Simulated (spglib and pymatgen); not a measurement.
## Lu₃SbO₇: one structure

```cif
data_Lu12O28Sb4
_chemical_formula_sum 'Lu12 Sb4 O28'
_space_group_name_H-M_alt 'C2221'
_space_group_IT_number 20
_space_group_name_Hall 'C 2c 2'
_cell_length_a 7.28440
_cell_length_b 10.24678
_cell_length_c 7.28811
_cell_angle_alpha 90.000
_cell_angle_beta 90.000
_cell_angle_gamma 90.000
loop_
_space_group_symop_operation_xyz
  'x, y, z'
  '-x, -y, z+1/2'
  'x, -y, -z'
  '-x, y, -z+1/2'
  'x+1/2, y+1/2, z'
  '-x+1/2, -y+1/2, z+1/2'
  'x+1/2, -y+1/2, -z'
  '-x+1/2, y+1/2, -z+1/2'
loop_
_atom_site_label
_atom_site_type_symbol
_atom_site_symmetry_multiplicity
_atom_site_Wyckoff_symbol
_atom_site_fract_x
_atom_site_fract_y
_atom_site_fract_z
_atom_site_occupancy
Lu1 Lu 8 c 0.26630 0.26510 0.24750 1
Lu2 Lu 4 a 0.48880 0.00000 0.00000 1
Sb1 Sb 4 a 0.00030 0.00000 0.00000 1
O1 O 4 b 0.00000 0.63860 0.25000 1
O2 O 4 b 0.00000 0.07440 0.75000 1
O3 O 8 c 0.20330 0.12480 0.02990 1
O4 O 4 b 0.00000 0.36970 0.25000 1
O5 O 8 c 0.19550 0.12770 0.46560 1
```

Question: Treat the ions as point charges Lu +3, Sb +5, O -2: what are the Madelung potentials and the lattice sum per formula unit?

Answer: Ewald energy -440.54 eV per Lu3SbO7 (-42505 kJ/mol). Potentials: Lu (8c) -33.13 V, Lu (4a) -32.28 V, Sb (4a) -50.88 V, O (4b at 0.000, 0.639, 0.250) 20.12 V, O (4b at 0.000, 0.074, 0.750) 28.81 V, O (8c at 0.203, 0.125, 0.030) 23.94 V, O (4b at 0.000, 0.370, 0.250) 21.24 V, O (8c at 0.196, 0.128, 0.466) 23.74 V (zero of potential: the cell average). This is the point-charge term alone, without repulsion, polarisation or covalency.

Coordinates from mp-1210508 of the Materials Project (computed, not measured). (spglib and pymatgen; tolerance 0.01 Å.)
